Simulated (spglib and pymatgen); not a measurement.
Simulated powder pattern, Fe Kα, λ = 1.93735 Å (kinematic, ideal powder, no thermal factors, no anomalous dispersion; the 14 strongest lines at most, above 1 %, up to 2θ = 90°):

```
2θ (°)  I/Imax (%)
------  ----------
29.01           74
29.13           33
40.67           26
41.58          100
42.30           19
60.13           41
60.39           22
66.96           15
68.19           18
68.37           14
74.64           19
75.37           16
76.48           14
76.86           36
```

Problem. To which candidate does the pattern belong?
(A) NaCoF3, Pnma (No. 62), a = 5.5746 Å, b = 7.7045 Å, c = 5.3691 Å, α = β = γ = 90.00°
(B) Na3InF6, P2₁/c (No. 14), a = 5.5642 Å, b = 5.8287 Å, c = 9.7023 Å, α = γ = 90.00°, β = 123.45°
(C) Na3TiF6, P2₁/c (No. 14), a = 5.5009 Å, b = 5.6862 Å, c = 9.5861 Å, α = γ = 90.00°, β = 123.93°

Solution. A, NaCoF3, Pnma (No. 62), a = 5.5746 Å, b = 7.7045 Å, c = 5.3691 Å, α = β = γ = 90.00°

Other candidates: Na3InF6, DFT-relaxed, Materials Project mp-1210420; Na3TiF6, DFT-relaxed, Materials Project mp-1210257.

Structure: Materials Project mp-21404, relaxed with DFT. Analysis: spglib and pymatgen, 0.01 Å.
